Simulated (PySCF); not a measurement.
Constitutional and geometric isomers with formula C2H3NO. All species are isolated molecules in the gas phase. One relaxed conformer stands for each flexible species; it need not be the lowest. Strings in code marks are SMILES.

The S1 excitation (TDA) from two functionals at the same geometries (B3LYP-D3(BJ)/def2-TZVP), both in PySCF: PBE-D3(BJ)/def2-TZVP and B3LYP-D3(BJ)/def2-TZVP. B3LYP has the VWN-RPA correlation part, as in Gaussian. Excitations are Tamm–Dancoff values on a coarser integration grid. The basis has no diffuse functions, so Rydberg states are missing or too high.

```csv
species,PBE-D3(BJ)/def2-TZVP (eV)
`[H]/N=C1\CO1`,6.19
`N=C=CO`,3.16
`C(#CO)N`,4.75
`NC=C=O`,3.44
```

Task: What does B3LYP-D3(BJ)/def2-TZVP give for each?

Result: 
- `[H]/N=C1\CO1`: 6.38
- `N=C=CO`: 3.34
- `C(#CO)N`: 5.23
- `NC=C=O`: 3.50
Over these rows, drawn at random from the members with no instability flagged (it was tested for open shells, ions and some series alone), PBE minus B3LYP-D3(BJ): mean -0.22 eV, from -0.48 eV to -0.05 eV.
